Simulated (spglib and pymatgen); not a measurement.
# TlBiTe2 in R-3m

Space group R-3m, hexagonal axes (No. 166); a = b = 4.5529 Å, c = 23.8913 Å, α = β = 90.00°, γ = 120.00°

```tsv
atom	site	symmetry	x	y	z
Tl	3b	-3m	0.0000	0.0000	0.5000
Bi	3a	-3m	0.0000	0.0000	0.0000
Te	6c	3m	0.0000	0.0000	0.2593
```

In the conventional cell, repeated periodically, the Te atom at (0.0000, 0.0000, 0.2593) of the first cell is removed; no atom relaxes.

Q: Give the symmetry of the changed crystal and its independent sites.

A: Trigonal, point group 3m (order 6, from 12), Pearson symbol hP11. Sites in one of the equivalent settings:

Space group P3m1 (No. 156); a = 4.5529 Å, b = 4.5529 Å, c = 23.8913 Å, α = 90.00°, β = 90.00°, γ = 120.00°

```
atom  site  symmetry       x       y       z
----  ----  --------  ------  ------  ------
Tl      1c       3m.  0.6667  0.3333  0.8333
Bi      1a       3m.  0.0000  0.0000  0.0000
Te      1a       3m.  0.0000  0.0000  0.7407
Te      1b       3m.  0.3333  0.6667  0.9260
Tl      1b       3m.  0.3333  0.6667  0.1667
Bi      1c       3m.  0.6667  0.3333  0.3333
Te      1c       3m.  0.6667  0.3333  0.0740
Tl      1a       3m.  0.0000  0.0000  0.5000
Bi      1b       3m.  0.3333  0.6667  0.6667
Te      1b       3m.  0.3333  0.6667  0.4073
Te      1c       3m.  0.6667  0.3333  0.5927
```

Structure: Materials Project mp-27438, relaxed with DFT. Worked out with spglib and pymatgen to 0.01 Å.
